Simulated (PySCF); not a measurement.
Gas-phase reaction: borazine + 4 BHCl₂ ⇌ 3 BCl₂NH₂ + 2 B + 2 BH₂Cl

Energies from PySCF, thermal terms from the rigid-rotor harmonic-oscillator model, ideal gas at 1 bar. † marks an energy on the PBE0/def2-TZVP geometry and frequencies. MP2 freezes the core. Open shells (unrestricted): B (multiplicity 2, electronic degeneracy 6); the rest are closed-shell singlets. Spin-orbit splitting is ignored; it lowers the true energy and changes the entropy of B. B3LYP is the form with VWN-RPA correlation. BCl₂NH₂, BH₂Cl: computed as isolated molecules; such fragments, hydroxides, amides, oligomers or adducts are transient or little studied in the gas. MP2 isn't extrapolated to the basis-set limit; its ΔH°(298 K) is 1315.7 kJ in def2-SVP and 1277.4 kJ in def2-TZVPP. The harmonic model lacks anharmonicity and excited electronic states, which grow with temperature; levels with a mode under 35 cm⁻¹ are left out. Internal rotation in BCl₂NH₂ is treated as a harmonic vibration of one conformer, which makes the entropy rough.

ΔH° and ΔS° at 298 K: B3LYP/def2-TZVP† 1262 kJ, 298 J/K; BLYP/def2-TZVP† 1251 kJ, 298 J/K; MP2/def2-SVP† 1316 kJ, 298 J/K; PBE/def2-TZVP† 1305 kJ, 298 J/K; LDA/def2-TZVP† 1443 kJ, 298 J/K.

Q: With the heat capacities included, give log10 K (1 bar) at 600, 800, 1000, 1800, 2000 K from B3LYP/def2-TZVP†, BLYP/def2-TZVP†, MP2/def2-SVP†, PBE/def2-TZVP†, LDA/def2-TZVP†.

A: 
```json
[
 {"T (K)": "600", "B3LYP/def2-TZVP†": "-93.9", "BLYP/def2-TZVP†": "-92.9", "MP2/def2-SVP†": "-98.6", "PBE/def2-TZVP†": "-97.6", "LDA/def2-TZVP†": "-109.7"},
 {"T (K)": "800", "B3LYP/def2-TZVP†": "-66.3", "BLYP/def2-TZVP†": "-65.5", "MP2/def2-SVP†": "-69.8", "PBE/def2-TZVP†": "-69.1", "LDA/def2-TZVP†": "-78.1"},
 {"T (K)": "1000", "B3LYP/def2-TZVP†": "-49.7", "BLYP/def2-TZVP†": "-49.1", "MP2/def2-SVP†": "-52.5", "PBE/def2-TZVP†": "-51.9", "LDA/def2-TZVP†": "-59.1"},
 {"T (K)": "1800", "B3LYP/def2-TZVP†": "-20.2", "BLYP/def2-TZVP†": "-19.9", "MP2/def2-SVP†": "-21.8", "PBE/def2-TZVP†": "-21.5", "LDA/def2-TZVP†": "-25.5"},
 {"T (K)": "2000", "B3LYP/def2-TZVP†": "-16.5", "BLYP/def2-TZVP†": "-16.3", "MP2/def2-SVP†": "-18.0", "PBE/def2-TZVP†": "-17.7", "LDA/def2-TZVP†": "-21.3"}
]
```
